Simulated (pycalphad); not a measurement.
CALPHAD calculation (pycalphad, COST 507 light-alloy database (1999)), 1 atm. The data set is of 1999 and partly superseded. Kinetics are ignored, which matters at the lower temperatures.

**Question.** How does the equilibrium phase assembly of Al-42.57Ta (at.%) change on cooling from 1577 °C to 257 °C?

**Answer.** 
| T (°C) | phases above | phases below |
|---|---|---|
| 1557.0 | LIQUID | AL3TA2_H + LIQUID |
| 1546.6 | AL3TA2_H + LIQUID | AL3TA2_H + SIGMA |
| 1225.0 | AL3TA2_H + SIGMA | AL3TA2_L + SIGMA |
Changes were sought between steps of 40 K, so a narrower field can be missed.

Database names, with the compositions (at.%) that they take in these runs: AL3TA2_H: Al 60 Ta 40; SIGMA: Ta 57-61 Al 39-43; AL3TA2_L: Al 60 Ta 40.
